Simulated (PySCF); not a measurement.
Gas-phase reaction: 2 SiH₂ + H₂ + SiCl₃ = 3 SiH₂Cl

Computed with PySCF and rigid-rotor harmonic-oscillator thermochemistry at 1 bar. † marks an energy on the PBE0/def2-TZVP geometry and frequencies; other levels use their own. MP2 freezes the core. 6-31G* has spherical d functions here. Open shells (unrestricted): SiCl₃ (multiplicity 2), SiH₂Cl (multiplicity 2); the rest are closed-shell singlets. SiH₂Cl: computed as isolated molecules; such fragments, hydroxides, amides, oligomers or adducts are transient or little studied in the gas. MP2 isn't extrapolated to the basis-set limit; its ΔH°(298 K) is -159.7 kJ in def2-SVP and -155.9 kJ in def2-TZVPP. The harmonic model lacks anharmonicity and excited electronic states, which grow with temperature; levels with a mode under 35 cm⁻¹ are left out.

| level | ΔE electronic, kJ | ΔH°(298 K), kJ | ΔS°(298 K), J/K | ΔG°(600 K), kJ |
|---|---|---|---|---|
| BLYP/def2-TZVP† | -144 | -126 | -79 | -76 |
| HF/6-31G* | -232 | -210 | -77 | -161 |
| HF/def2-TZVP† | -236 | -218 | -79 | -169 |
| MP2/def2-TZVPP† | -174 | -156 | -79 | -106 |
| PBE/def2-SVP | -177 | -159 | -80 | -109 |
| PBE/def2-TZVP† | -176 | -158 | -79 | -108 |
| PBE0/def2-QZVP† | -196 | -178 | -79 | -128 |
| PBE0/def2-TZVP | -194 | -176 | -79 | -126 |
| ωB97X-V/def2-TZVP† | -170 | -152 | -79 | -103 |
ΔH° is lowest at HF/def2-TZVP† and highest at BLYP/def2-TZVP†. No reference value is set beside these.
